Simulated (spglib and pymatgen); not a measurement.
# Ta3Ge in I-4

Space group I-4 (No. 82); a = 10.3598 Å, b = 10.3598 Å, c = 5.1628 Å, α = 90.00°, β = 90.00°, γ = 90.00°

| atom | site | symmetry | x | y | z |
|---|---|---|---|---|---|
| Ta | 8g | 1 | 0.0150 | 0.6443 | 0.0101 |
| Ta | 8g | 1 | 0.3109 | 0.2850 | 0.2598 |
| Ta | 8g | 1 | 0.0840 | 0.0986 | 0.2294 |
| Ge | 8g | 1 | 0.5271 | 0.2093 | 0.0132 |

Problem. Generate every atomic position in the conventional cell.

Solution. 32 atoms, in fractional coordinates:

```tsv
atom	x	y	z
Ta	0.0150	0.6443	0.0101
Ta	0.1443	0.4850	0.4899
Ta	0.3557	0.0150	0.9899
Ta	0.4850	0.8557	0.5101
Ta	0.5150	0.1443	0.5101
Ta	0.6443	0.9850	0.9899
Ta	0.8557	0.5150	0.4899
Ta	0.9850	0.3557	0.0101
Ta	0.1891	0.2150	0.7598
Ta	0.2150	0.8109	0.2402
Ta	0.2850	0.6891	0.7402
Ta	0.3109	0.2850	0.2598
Ta	0.6891	0.7150	0.2598
Ta	0.7150	0.3109	0.7402
Ta	0.7850	0.1891	0.2402
Ta	0.8109	0.7850	0.7598
Ta	0.0840	0.0986	0.2294
Ta	0.0986	0.9160	0.7706
Ta	0.4014	0.5840	0.2706
Ta	0.4160	0.4014	0.7294
Ta	0.5840	0.5986	0.7294
Ta	0.5986	0.4160	0.2706
Ta	0.9014	0.0840	0.7706
Ta	0.9160	0.9014	0.2294
Ge	0.0271	0.7093	0.5132
Ge	0.2093	0.4729	0.9868
Ge	0.2907	0.0271	0.4868
Ge	0.4729	0.7907	0.0132
Ge	0.5271	0.2093	0.0132
Ge	0.7093	0.9729	0.4868
Ge	0.7907	0.5271	0.9868
Ge	0.9729	0.2907	0.5132
```

Structure: Materials Project mp-17728, relaxed with DFT. Worked out with spglib and pymatgen to 0.01 Å.
